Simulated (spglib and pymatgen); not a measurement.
**Eu(BOs)4: a form to analyse**

A powder of Eu(BOs)₄ is tetragonal.

Simulated powder pattern, Cu Kα, λ = 1.54184 Å (kinematic, ideal powder, no thermal factors, no anomalous dispersion; the 18 strongest lines at most, above 1 %, up to 2θ = 90°):

| 2θ (°) | I/Imax (%) |
|---|---|
| 16.52 | 32 |
| 27.66 | 23 |
| 34.54 | 100 |
| 37.49 | 62 |
| 40.38 | 36 |
| 43.90 | 18 |
| 46.57 | 31 |
| 47.97 | 14 |
| 48.81 | 26 |
| 54.06 | 8.8 |
| 58.52 | 16 |
| 62.42 | 9.3 |
| 65.75 | 12 |
| 69.08 | 19 |
| 70.17 | 9.6 |
| 70.85 | 8.4 |
| 78.94 | 17 |
| 79.75 | 8.2 |

Question: Assign Miller indices and find the cell.

Answer: Centring P, a = b = 7.587 Å, c = 4.036 Å, α = β = γ = 90.00°. Lines: 16.52° (110), 27.66° (111), 34.54° (121)+(211), 37.49° (310)+(130), 40.38° (221), 43.90° (131)+(311), 46.57° (102), 47.97° (400), 48.81° (321)+(231), 54.06° (240)+(420), 58.52° (302), 62.42° (510)+(150), 65.75° (501)+(431), 69.08° (412)+(142), 70.17° (440), 70.85° (251)+(521), 78.94° (342)+(502), 79.75° (223). The structure behind the pattern has space group P4₂/n, origin choice 1 (No. 86); the lines alone need not fix it.

Structure: Materials Project mp-1189309, relaxed with DFT. By spglib and pymatgen, symprec 0.01 Å.
